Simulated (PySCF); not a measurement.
A structure optimised at PBE0-D3(BJ)/def2-SVP, used in a PySCF frequency run:

```
C
F 1 1.3186
F 1 1.3186 2 108.89
F 1 1.3186 2 108.89 3 -118.62
I 1 2.1634 2 110.04 3 120.69
```

Question: Write its SMILES, formula and point group.

Answer: FC(F)(F)I, CF₃I, C3v

Question: What are its rotational constants (standard atomic weights)?

Answer: 5.7788, 1.5159, 1.5159 GHz
